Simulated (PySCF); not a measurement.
CF3I. Atoms are numbered in the order given.

```xyz
5

F     -1.0783    -0.6225    -1.6548
C      0.0000     0.0000    -1.2011
F      1.0783    -0.6225    -1.6548
F      0.0000     1.2451    -1.6548
I      0.0000     0.0000     0.9790
```

Coordinates come from a r2SCAN-D4/def2-SVP optimisation. The def2 effective core potentials stand for the cores of I; spin–orbit coupling is left out.

Level of theory: TDA-M06-2X/def2-SVPD (PySCF).

Vertical excitations; the highest root listed may be one member of a degenerate set.  State labels are in the subgroup Cs.

Computed lowest excited states:
```tsv
state	symmetry	energy (eV)	λ (nm)	f	main pairs
S1	A'	4.65	267	0.000	HOMO→LUMO (degenerate set)
S2	A"	4.65	267	0.000	HOMO−1→LUMO (degenerate set)
S3	A'	7.76	160	0.156	HOMO→LUMO+1 (degenerate set)
S4	A"	7.76	160	0.156	HOMO−1→LUMO+1 (degenerate set)
S5	A'	8.14	152	0.296	HOMO−2→LUMO 67 %
S6	A"	8.41	147	0.000	HOMO−1→LUMO+3 48 %, HOMO→LUMO+4 48 %
S7	A'	8.45	147	0.000	HOMO→LUMO+3, HOMO−1→LUMO+4 (degenerate set)
S8	A"	8.45	147	0.000	HOMO→LUMO+4, HOMO−1→LUMO+3 (degenerate set)
S9	A'	8.46	147	0.009	HOMO→LUMO+2 (degenerate set)
S10	A"	8.46	147	0.009	HOMO−1→LUMO+2 (degenerate set)
T1	A"	4.00	310	0	HOMO−1→LUMO (degenerate set)
T2	A'	4.00	310	0	HOMO→LUMO (degenerate set)
T3	A'	5.57	223	0	HOMO−2→LUMO 93 %
T4	A"	7.63	163	0	HOMO−1→LUMO+1 90 %
```
Triplets are in the Tamm–Dancoff approximation.
